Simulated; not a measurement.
Input and output of a self-consistent single point for Cr2CdSeS3 (Imm2, 14 atoms in the cell) (unnamed code).

Level of theory: PBEsol, default PAW files made with PBE (plane waves; the unnamed code).

```
CELL_PARAMETERS angstrom
     -3.69517     3.70508     5.23486
      3.69517    -3.70508     5.23486
      3.69517     3.70508    -5.23486
ATOMIC_POSITIONS crystal
  Cr 0.62049 0.37108 0.75059
  Cr 0.62049 0.86990 0.24941
  Cr 0.61640 0.37449 0.24191
  Cr 0.13258 0.37449 0.75809
  Cd 0.24661 0.74661 0.50000
  Cd 0.01476 0.01476 0.00000
  Se 0.86149 0.13835 0.27686
  Se 0.86149 0.58463 0.72314
  S  0.85676 0.14301 0.71375
  S  0.42926 0.14301 0.28625
  S  0.38875 0.60878 0.22003
  S  0.38875 0.16872 0.77997
  S  0.39079 0.60608 0.78471
  S  0.82137 0.60608 0.21529
```
Moments meant for the start (each program seeds them in its own way; μB, in the order of the atoms Cr Cr Cr Cr Cd Cd Se Se S S S S S S): 3.0 3.0 3.0 3.0 0.0 0.0 0.0 0.0 0.0 0.0 0.0 0.0 0.0 0.0.

Reference input (self-consistent single point, DFT, PBEsol, plane waves, default PAW files made with PBE): basis.ecutwfc = 420 eV; kpoints.mp_grid.grid = 3 3 3; hamiltonian.xc = pbesol; hamiltonian.pseudopotentials = {kind: paw} (the program's default PAW files); magnetization.spin_polarized = true; scf.occupations.method = gaussian; scf.occupations.width = 0.05 eV. This run's input differs from it in these lines:

Input for the unnamed code:
```diff
@@ -24,3 +24,3 @@
 kpoints:
-  mp_grid: { grid: [3, 3, 3] }
+  mp_grid: { grid: [2, 2, 2] }
 hamiltonian:
```

Output, abridged:

```
SCF iter   1: F=—  HF=-45932.616547 eV  |F-HF|=—  |Δ(HF+E_count)|=         —  Δρ=3.43e-2 (↑2.85e-2 ↓3.43e-2)  dr2=7.04e0  dr2_m=7.38e-1  M=11.961 μB ∫|m|=12.919 μB  β_m=0.30  ethr=3.10e-3  ⟨swp⟩=6.8  Hψ=3940  notcnv=0  defer=1
Mixer restart at iter 1: flushing history
all-band conjugate gradients solve this SCF's bands
preconditioner: auto → Resta (q_TF=auto, 2.486 Å⁻¹)
   [... lines left out ...]
SCF iter  11: F=—  HF=-45931.229857 eV  |F-HF|=—  |Δ(HF+E_count)|=   7.67e-7  Δρ=3.27e-6 (↑3.27e-6 ↓2.96e-6)  dr2=1.21e-7  dr2_m=2.89e-9  M=12.000 μB ∫|m|=13.684 μB  β_m=0.79  ethr=3.61e-10  ⟨swp⟩=2.0  Hψ=1760  notcnv=0  defer=129
SCF iter  12: F=-45931.229857 eV  HF=-45931.229857 eV  |F-HF|=2.14e-8  |Δ(HF+E_count)|=   1.49e-7  Δρ=1.42e-6 (↑1.42e-6 ↓1.12e-6)  dr2=2.17e-8  dr2_m=4.24e-10  M=12.000 μB ∫|m|=13.684 μB  ethr=6.10e-11  ⟨swp⟩=9.5  Hψ=4726  notcnv=0
SCF 1 converged in 12 iterations: F = -45931.229857 eV  dr2 = 2.17e-8
Magnetization: 12.0000 μB (88.0000 up, 76.0000 down)
Absolute magnetization: 13.6739 μB (∫|ρ↑−ρ↓|, with the PAW one-centre terms)
Spin contamination: 0.2961 ħ² per cell (⟨S²⟩ above its minimum at these occupations)
Per-site moments (μB) at R_I (Å): [(2.7574923314695368, 1.0048289893244708), (2.7574923314695363, 1.0048289893244704), (2.738913871031461, 1.0002478754636381), (2.738913871031461, 1.0002478754636381), (0.019391021201367736, 1.051325111219007), [...]
Free energy (F): -45931.229857 eV
Internal energy: -45931.229857 eV  (E = F + TS)
E sigma→0 (E₀):  -45931.229857 eV
Fermi energy:    8.569880 eV
--- Forces (eV/Å), atoms counted from 1 ---
  atom   1  Cr     0.01994135     0.00000000    -0.01314324
  atom   2  Cr    -0.01994135     0.00000000    -0.01314324
   [... lines left out ...]
  atom  14  S     -0.00000000    -0.07680170    -0.07932562
--- Stress (GPa, compression-positive) ---
       -3.986261      -0.000000      -0.000000
       -0.000000      -4.132836      -0.000000
       -0.000000      -0.000000      -4.064725
  P = ⅓ Tr σ = -4.0613 GPa (-40.613 kbar)
  The stress holds the Pulay correction. Without it, at fixed plane waves, as pw.x and ABINIT print it: P = -4.0903 GPa
```

The run converged in 12 iterations. Against the reference run the free energy goes up by 17.5 meV/atom, the pressure goes from -4.28 to -4.06 GPa, the largest force goes from 0.135 to 0.110 eV/Å and the size of the net moment stays at 0.86 μB/atom.

The starting cell comes from a database of computed structures (which also holds hypothetical and non-ambient phases and stackings), without a prior relaxation at this level. The magnetic order is the one reached from the typed start; others were not searched systematically. The unnamed code's pressure includes its estimate of the finite-basis (Pulay) stress.
